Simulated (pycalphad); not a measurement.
Phase fractions of Zn-14.57Sn (at.%)

Source of the numbers: pycalphad with the COST 507 light-alloy database (1999); pressure 1 atm. These are 1990s assessments: newer ones move some temperatures and phases. Amounts are mole fractions of atoms.

| T (°C) | LIQUID | HCP_ZN | BCT_A5 |
|---|---|---|---|
| 402 | 1.000 | - | - |
| 377 | 0.955 | 0.045 | - |
| 352 | … | … | - |
| 327 | 0.271 | 0.729 | - |
| 302 | 0.232 | 0.768 | - |
| 277 | 0.208 | 0.792 | - |
| 252 | 0.191 | 0.809 | - |
| 227 | 0.178 | 0.822 | - |
| 202 | … | … | - |
| 177 | - | 0.854 | 0.146 |
| 152 | - | 0.854 | 0.146 |
| 127 | - | 0.854 | 0.146 |
| 102 | - | 0.854 | 0.146 |
| 77 | - | 0.854 | 0.146 |
| 52 | - | 0.854 | 0.146 |
| 27 | - | 0.854 | 0.146 |

Task: Fill in the missing entries.

Result: 
- 352, LIQUID: 0.352
- 352, HCP_ZN: 0.648
- 202, LIQUID: 0.169
- 202, HCP_ZN: 0.831

HCP_ZN is hcp (Zn); BCT_A5 is bct (Sn).
